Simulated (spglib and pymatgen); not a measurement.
Space group P4/nmm, origin choice 1 (No. 129); a = b = 4.058 Å, c = 7.227 Å, α = β = γ = 90.00°

| atom | site | symmetry | x | y | z |
|---|---|---|---|---|---|
| Ce | 2c | 4mm | 0.0000 | 0.5000 | 0.3294 |
| Mn | 2a | -4m2 | 0.0000 | 0.0000 | 0.0000 |
| Ge | 2c | 4mm | 0.5000 | 0.0000 | 0.2029 |

**Question.** List the spots of the zero-order Laue zone for the beam along [112].

**Answer.** one of each Friedel pair, out to 0.83 1/Å (kinematic intensities, thin crystal, no double diffraction; above 0.5 % of the strongest):

```csv
hkl,g (1/Å),d (Å),I (%)
1 -1 0,0.349,2.869,96
1 1 -1,0.375,2.667,54
2 0 -1,0.512,1.953,1.7
0 2 -1,0.512,1.953,1.7
2 -2 0,0.697,1.435,100
2 2 -2,0.750,1.333,4.7
3 -1 -1,0.791,1.263,12
1 -3 1,0.791,1.263,12
3 1 -2,0.827,1.209,37
1 3 -2,0.827,1.209,37
```

The structure is the DFT-relaxed one (GGA, GGA+U or r2SCAN) of Materials Project entry mp-21399. Analysis: spglib and pymatgen, 0.01 Å.
